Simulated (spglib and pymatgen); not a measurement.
CaPbO3 structure problem

```cif
data_Ca4O12Pb4
_chemical_formula_sum 'Ca4 Pb4 O12'
_space_group_name_H-M_alt 'Pnma'
_space_group_IT_number 62
_space_group_name_Hall '-P 2ac 2n'
_cell_length_a 5.92801
_cell_length_b 8.17824
_cell_length_c 5.67799
_cell_angle_alpha 90.000
_cell_angle_beta 90.000
_cell_angle_gamma 90.000
loop_
_atom_site_label
_atom_site_type_symbol
_atom_site_symmetry_multiplicity
_atom_site_Wyckoff_symbol
_atom_site_fract_x
_atom_site_fract_y
_atom_site_fract_z
_atom_site_occupancy
Ca1 Ca 4 c 0.06071 0.25000 0.98201 1
Pb1 Pb 4 b 0.00000 0.00000 0.50000 1
O1 O 8 d 0.19527 0.56596 0.18999 1
O2 O 4 c 0.43997 0.25000 0.12623 1
```

Question: Treat the ions as point charges Ca +2, Pb +4, O -2: what are the Madelung potentials and the lattice sum per formula unit?

Answer: Ewald energy -168.84 eV per CaPbO3 (-16290 kJ/mol). Potentials: Ca (4c) -21.64 V, Pb (4b) -40.06 V, O (8d) 22.35 V, O (4c) 22.37 V (zero of potential: the cell average). This is the point-charge term alone, without repulsion, polarisation or covalency.

The structure is the DFT-relaxed one (GGA, GGA+U or r2SCAN) of Materials Project entry mp-20079. Worked out with spglib and pymatgen to 0.01 Å.
